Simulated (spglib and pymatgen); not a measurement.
The cell below is in an arbitrary setting: basis, origin, orientation and order of atoms are not standard.

```
CELL_PARAMETERS angstrom
     -2.67238    -2.90197     2.27590
      0.79078    -2.21314     1.42221
      3.71356     2.23049     1.40610
ATOMIC_POSITIONS crystal
  Ir 0.87091 0.44023 0.01848
  V  0.87091 0.94023 0.51848
```

Task: What is the symmetry of this crystal? Give space group, standard cell and sites.

Result: Tetragonal, point group 4/mmm, Pearson symbol tP2; the primitive cell holds 2 atoms. Sites, in one of the equivalent choices of origin:

Space group P4/mmm (No. 123); a = b = 2.747 Å, c = 3.633 Å, α = β = γ = 90.00°

| atom | site | symmetry | x | y | z |
|---|---|---|---|---|---|
| V | 1d | 4/mmm | 0.5000 | 0.5000 | 0.5000 |
| Ir | 1a | 4/mmm | 0.0000 | 0.0000 | 0.0000 |

Structure: Materials Project mp-1281, relaxed with DFT. (spglib and pymatgen; tolerance 0.01 Å.)
